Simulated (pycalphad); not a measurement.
All values are pycalphad results on the COST 507 light-alloy database (1999) (1 atm), not direct measurements. The database dates from 1999; later assessments differ in places, in temperatures and in the compounds included. Phase fractions are per mole of atoms.

Give the equilibrium state of Al-3.64Li-10.84Mg (at.%) at 620 K.

fcc, fraction 0.961, with 3.8 Li, 9.7 Mg at.%; ALMG_BETA, fraction 0.039, with no Li, 38.9 Mg at.%.

Give the equilibrium state of Al-3.64Li-10.84Mg (at.%) at 500 K.


```
T = 500.00 K, P = 101325 Pa, N = 1 mol of atoms
G = -17965 J/mol, H = 4178 J/mol, S = 44.29 J/(mol K)  (SER reference)
chemical potentials (J/mol): Al -15880, Li -49337, Mg -23876
phase             fraction      x(Al)      x(Li)      x(Mg)
FCC_A1              0.7739     0.9303     0.0252     0.0445
ALMG_BETA           0.1903     0.6114       none     0.3886
ALLI                0.0358     0.5286     0.4711   0.000278
```

Database names, with the compositions (at.%) that they take in these runs: ALMG_BETA: Al 61 Mg 39; ALLI: Al 52 Li 47. FCC_A1 is fcc. An entry "none" or "no" means that the model of the phase leaves that element out.
